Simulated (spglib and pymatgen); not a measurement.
## BaTl4 in C2/m

```cif
data_Ba4Tl16
_chemical_formula_sum 'Ba4 Tl16'
_space_group_name_H-M_alt 'C2/m'
_space_group_IT_number 12
_space_group_name_Hall '-C 2y'
_cell_length_a 12.67969
_cell_length_b 5.41063
_cell_length_c 10.59637
_cell_angle_alpha 90.000
_cell_angle_beta 116.360
_cell_angle_gamma 90.000
loop_
_space_group_symop_operation_xyz
  'x, y, z'
  '-x, -y, -z'
  '-x, y, -z'
  'x, -y, z'
  'x+1/2, y+1/2, z'
  '-x+1/2, -y+1/2, -z'
  '-x+1/2, y+1/2, -z'
  'x+1/2, -y+1/2, z'
loop_
_atom_site_label
_atom_site_type_symbol
_atom_site_symmetry_multiplicity
_atom_site_Wyckoff_symbol
_atom_site_fract_x
_atom_site_fract_y
_atom_site_fract_z
_atom_site_occupancy
Ba1 Ba 4 i 0.17927 0.00000 0.71034 1
Tl1 Tl 4 i 0.40466 0.00000 0.55175 1
Tl2 Tl 4 i 0.15441 0.00000 0.03958 1
Tl3 Tl 4 i 0.12799 0.00000 0.31973 1
Tl4 Tl 4 i 0.45001 0.00000 0.11411 1
```

How many optical modes are there at Γ, of which symmetry, and which show in IR and Raman spectra?

Point group 2/m, 10 atoms in the primitive cell, 30 modes. Γ = 10Ag + 5Bg + 5Au + 10Bu. Acoustic: Au + 2Bu. IR active: 4Au + 8Bu. Raman active: 10Ag + 5Bg. Silent: none. (Labels as in phonopy's character tables, standard setting.)

Which tensor components does the point group allow?


- Point group: 2/m
- Centre of inversion: yes
- Chiral (Sohncke) group: no
- Spontaneous polarisation: forbidden
- Dielectric tensor: 4 independent; non-zero ε11, ε22, ε33, ε13
- Piezoelectric tensor: all zero
- Elastic tensor: 13 independent; non-zero C11, C12, C13, C15, C22, C23, C25, C33, C35, C44, C46, C55, C66

(Cartesian frame: b along y, a along x; Voigt indices.)

Coordinates from mp-1091391 of the Materials Project (computed, not measured). Worked out with spglib and pymatgen to 0.01 Å.
